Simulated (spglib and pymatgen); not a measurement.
Sr(ZnGe)₂: a form to analyse

Space group I4/mmm (No. 139); a = b = 4.390 Å, c = 10.525 Å, α = β = γ = 90.00°

```json
[
 {"atom": "Sr", "site": "2a", "symmetry": "4/mmm", "x": "0.0000", "y": "0.0000", "z": "0.0000"},
 {"atom": "Zn", "site": "4d", "symmetry": "-4m2", "x": "0.0000", "y": "0.5000", "z": "0.2500"},
 {"atom": "Ge", "site": "4e", "symmetry": "4mm", "x": "0.0000", "y": "0.0000", "z": "0.3796"}
]
```

Which lines does a powder of this crystal give with neutron radiation (λ = 1.5401 Å)?

Simulated powder pattern, neutron, λ = 1.5401 Å (kinematic, ideal powder, no thermal factors, coherent scattering alone; the 30 strongest lines at most, above 1 %, up to 2θ = 90°):

```
2θ (°)  I/Imax (%)    hkl
------  ----------  -----
16.83          2.6  (002)
21.91           13  (101)
28.73           23  (110)
32.64           78  (103)
33.48           90  (112)
41.08          100  (200)
44.68          1.6  (202)
45.12           60  (114)
47.03          6.2  (211)
47.87           51  (105)
52.08          1.4  (006)
53.42           65  (213)
59.49           54  (220)
60.56           21  (116)
64.19          1.9  (301)
64.87           64  (215)
67.38           11  (310)
68.38          3.7  (206)
69.53           22  (303)
70.02           53  (312)
71.65           20  (008)
77.68           53  (314)
78.95          8.2  (118)
79.09          2.9  (321)
79.72           25  (305)
82.98          3.0  (226)
84.05           35  (323)
85.91          2.9  (109)
86.06           66  (208)
89.12           33  (400)
```

Coordinates from mp-7363 of the Materials Project (computed, not measured). (spglib and pymatgen; tolerance 0.01 Å.)
